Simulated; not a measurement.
# A self-consistent single point of FePt (P4mm, 2 atoms in the cell) with the unnamed code

Method: PBE (plane waves, PAW; the unnamed code).

The input file:

Input for the unnamed code:
```yaml
crystal:
  lattice:
    - [2.733600, 0.000000, 0.000000]
    - [0.000000, 2.733600, 0.000000]
    - [0.000000, 0.000000, 3.728550]
  atoms:
    - { symbol: Fe, position_ang: [0.000000, 0.000000, 0.050000], spin: 3.0 }
    - { symbol: Pt, position_ang: [1.366800, 1.366800, 1.864275] }
basis:
  ecutwfc: 420.0 eV
kpoints:
  mp_grid:
    grid: [12, 12, 9]
hamiltonian:
  xc: pbe
  pseudopotentials:
    kind: paw
magnetization:
  spin_polarized: true
scf:
  occupations:
    method: gaussian
    width: 0.1 eV
output:
  forces: true
  eigenvalues: true
  stress: true
```

Log, with long lists cut:

```
WARN dft: RAYON_NUM_THREADS=1 ignored (pool sized by the plan → 1); use --threads N
Pseudopotentials: kind: paw
Pseudopotential: Fe, paw, valence charge 16
Pseudopotential: Pt, paw, valence charge 18
Crystal: 2 atoms, lattice volume = 27.862 Å³
Basis set: ecut = 420 eV, 553 PW (Γ), exchange–correlation on 40×40×50 points (8 copies of the dense FFT grid, shifted against one another)
Bands: 23, of which v1, the nominal top of the filled ones, is band 17 counted from 1 (16 counted from 0)
Symmetry: 8 space group operations
Space group: P4mm (ITA 99), of the structure as read, at distance tolerance 3.0e-5 Å
Magnetic group: BNS 99.163 (UNI 823), of the structure as read, at distance tolerance 3.0e-5 Å
k-points: 140 of 1296 (time reversal used)
Initial density: superposition of atomic densities (chi_scale 0.1, normalization cell)
Starting moments: Σ|m| = 3 μB on 1 of 2 sites
Initial wavefunctions: pseudopotential atomic-orbital guess
Eigensolver: davidson
Functional: x = pbe(κ = 0.804, μ = 0.2195149727645171), c = pbe(β = 0.06672455060314922)
SCF iter   1: F=—  HF=-17004.094548 eV  |F-HF|=—  |Δ(HF+E_count)|=         —  Δρ=6.93e-2 (↑4.14e-2 ↓6.93e-2)  dr2=4.46e0  dr2_m=8.84e-2  M=3.027 μB ∫|m|=3.097 μB  β_m=0.30  ethr=3.10e-3  ⟨swp⟩=4.5  Hψ=23645  notcnv=0
Mixer restart at iter 1: flushing history
all-band conjugate gradients solve this SCF's bands
preconditioner: auto → none
SCF iter   2: F=—  HF=-17003.897809 eV  |F-HF|=—  |Δ(HF+E_count)|=   1.97e-1  Δρ=4.77e-2 (↑2.39e-2 ↓4.77e-2)  dr2=1.49e0  dr2_m=1.11e-1  M=3.182 μB ∫|m|=3.268 μB  β_m=0.52  ethr=3.10e-3  ⟨swp⟩=2.0  Hψ=10043  notcnv=0  defer=315
SCF iter   3: F=—  HF=-17003.921747 eV  |F-HF|=—  |Δ(HF+E_count)|=   2.39e-2  Δρ=1.25e-2 (↑1.25e-2 ↓9.72e-3)  dr2=2.29e-2  dr2_m=2.49e-2  M=3.298 μB ∫|m|=3.434 μB  β_m=0.66  ethr=3.10e-3  ⟨swp⟩=2.1  Hψ=10169  notcnv=0  defer=314
SCF iter   4: F=—  HF=-17003.963730 eV  |F-HF|=—  |Δ(HF+E_count)|=         —  Δρ=1.27e-2 (↑9.68e-3 ↓1.27e-2)  dr2=1.15e-1  dr2_m=2.14e-3  M=3.334 μB ∫|m|=3.493 μB  β_m=0.66  ethr=6.74e-5  ⟨swp⟩=2.0  Hψ=14452  notcnv=0  defer=360
Mixer restart at iter 4: flushing history
SCF iter   5: F=—  HF=-17004.023050 eV  |F-HF|=—  |Δ(HF+E_count)|=   5.93e-2  Δρ=2.45e-2 (↑2.16e-2 ↓2.45e-2)  dr2=5.54e-1  dr2_m=2.12e-3  M=3.242 μB ∫|m|=3.417 μB  β_m=0.42  ethr=6.74e-5  ⟨swp⟩=3.0  Hψ=13773  notcnv=0  defer=360  recentre
SCF iter   6: F=—  HF=-17003.947544 eV  |F-HF|=—  |Δ(HF+E_count)|=   7.55e-2  Δρ=2.05e-3 (↑1.56e-3 ↓2.05e-3)  dr2=1.11e-3  dr2_m=6.19e-4  M=3.312 μB ∫|m|=3.479 μB  β_m=0.50  ethr=6.74e-5  ⟨swp⟩=2.0  Hψ=14461  notcnv=0  defer=352
SCF iter   7: F=—  HF=-17003.948133 eV  |F-HF|=—  |Δ(HF+E_count)|=   5.89e-4  Δρ=9.45e-4 (↑6.92e-4 ↓9.45e-4)  dr2=2.23e-5  dr2_m=1.62e-4  M=3.310 μB ∫|m|=3.481 μB  β_m=0.62  ethr=3.28e-6  ⟨swp⟩=2.0  Hψ=8283  notcnv=0  defer=350
SCF iter   8: F=—  HF=-17003.948304 eV  |F-HF|=—  |Δ(HF+E_count)|=   1.71e-4  Δρ=2.29e-4 (↑1.38e-4 ↓2.29e-4)  dr2=1.97e-5  dr2_m=5.34e-6  M=3.309 μB ∫|m|=3.484 μB  β_m=0.63  ethr=6.56e-8  ⟨swp⟩=2.0  Hψ=11084  notcnv=0  defer=350
SCF iter   9: F=—  HF=-17003.948296 eV  |F-HF|=—  |Δ(HF+E_count)|=   7.63e-6  Δρ=4.57e-5 (↑2.90e-5 ↓4.57e-5)  dr2=9.71e-7  dr2_m=1.66e-7  M=3.309 μB ∫|m|=3.484 μB  β_m=0.71  ethr=5.79e-8  ⟨swp⟩=2.1  Hψ=7931  notcnv=0  defer=350
SCF iter  10: F=—  HF=-17003.948296 eV  |F-HF|=—  |Δ(HF+E_count)|=   1.96e-7  Δρ=1.69e-5 (↑1.69e-5 ↓1.46e-5)  dr2=1.73e-7  dr2_m=3.66e-8  M=3.310 μB ∫|m|=3.484 μB  β_m=0.62  ethr=2.86e-9  ⟨swp⟩=2.0  Hψ=8895  notcnv=0  defer=350
SCF iter  11: F=-17003.948296 eV  HF=-17003.948296 eV  |F-HF|=2.84e-8  |Δ(HF+E_count)|=   3.18e-9  Δρ=7.23e-6 (↑3.92e-6 ↓7.23e-6)  dr2=3.38e-8  dr2_m=4.10e-9  M=3.309 μB ∫|m|=3.484 μB  ethr=2.94e-10  ⟨swp⟩=5.3  Hψ=25377  notcnv=0
SCF 1 converged in 11 iterations: F = -17003.948296 eV  dr2 = 3.38e-8
SCF converged after 11 iterations
Magnetization: 3.3095 μB (18.6547 up, 15.3453 down)
Absolute magnetization: 3.4852 μB (∫|ρ↑−ρ↓|, with the PAW one-centre terms)
Spin contamination: 0.0889 ħ² per cell (⟨S²⟩ above its minimum at these occupations)
Per-site moments (μB) at R_I (Å): [(2.975183893444188, 1.0935435105352196), (0.3966907429471615, 1.0935435105352196)]
Free energy (F): -17003.948296 eV
Harris-Foulkes:  -17003.948296 eV  (|F-HF|=2.84e-8)
Internal energy: -17003.940294 eV  (E = F + TS)
E sigma→0 (E₀):  -17003.944295 eV
Entropy (-TS):   -0.008002 eV (-4.001 meV/atom)
Fermi energy:    20.311137 eV
--- Per-component energies (eV) ---
  E_band       = -375.062389
  E_kinetic    = 983.931387
  E_local      = -3675.513051  (includes V_loc(G=0)·N_el)
  E_nonlocal   = 422.017053
  E_hartree    = 1469.192770
  E_xc         = -378.934712
  E_vxc        = -453.634196  (∫ρ·V_xc dr)
  E_paw        = -10822.165640  (= ΣΔE_a)
  E_vpaw       = -590.251555  (= ΣTr[D̂ρ^β])
  E_aug_tail   = 0.001072  (compensation charges beyond the density's cutoff)
  E_ewald      = -5002.469173
  E_smearing   = -0.008002  (= −TS)
  E_closure    = 0.000000  (closes the sum)
  Σ components = -17003.948296   (vs F -17003.948296, Δ=0.00e0)
--- Forces (eV/Å), atoms counted from 1 ---
  atom   1  Fe    -0.00000000    -0.00000000    -0.43313805
  atom   2  Pt     0.00000000     0.00000000     0.43308688
  max |Σ_I F_I| component: 5.12e-5 eV/Å
--- Stress (GPa, compression-positive) ---
        1.371194      -0.000000       0.000000
       -0.000000       1.371194      -0.000000
        0.000000      -0.000000       2.538578
  P = ⅓ Tr σ = 1.7603 GPa (17.603 kbar)
  The stress holds the Pulay correction. Without it, at fixed plane waves, as pw.x and ABINIT print it: P = 1.6772 GPa
--- Band table (eV; the first three rows and the last of 280) ---
  k-point 0 ↑: bands = ["-78.3187", "-68.5451", "-34.7491", "-34.4615", "-34.4615", "-32.5273", "-32.4379", "-32.4379", "10.7564", "14.0063", "14.1899", "16.8789", "16.8789", "17.4089", "18.1749", "18.3875", "19.7805", "19.9078", "19.9078", [...]
  k-point 1 ↑: bands = ["-78.3186", "-68.5451", "-34.7480", "-34.4612", "-34.4612", "-32.5297", "-32.4382", "-32.4382", "10.9097", "14.0730", "14.2346", "16.9398", "16.9398", "17.3401", "18.2006", "18.3142", "19.7494", "19.7639", "19.7639", [...]
  k-point 2 ↑: bands = ["-78.3186", "-68.5451", "-34.7452", "-34.4604", "-34.4604", "-32.5359", "-32.4390", "-32.4390", "11.3462", "14.2496", "14.3568", "17.1212", "17.1212", "17.1574", "18.1116", "18.2708", "19.3830", "19.3830", "19.6657", [...]
  k-point 139 ↓: bands = ["-78.0392", "-65.1064", "-32.3985", "-32.3985", "-32.1805", "-31.2786", "-31.2540", "-31.2540", "14.4523", "15.6743", "15.6743", "18.0191", "19.0350", "19.0350", "19.2222", "21.1822", "21.2311", "22.0825", "27.4959", [...]
```

The run converged in 11 iterations.

The starting cell has typed, rounded lattice constants, without a prior relaxation at this level. Its lattice was rescaled by up to half a per cent. One atom was moved a little off its site on purpose. Spin-orbit coupling is off. The magnetic order is the one reached from the typed start; others were not searched systematically. The unnamed code's pressure includes its estimate of the finite-basis (Pulay) stress.
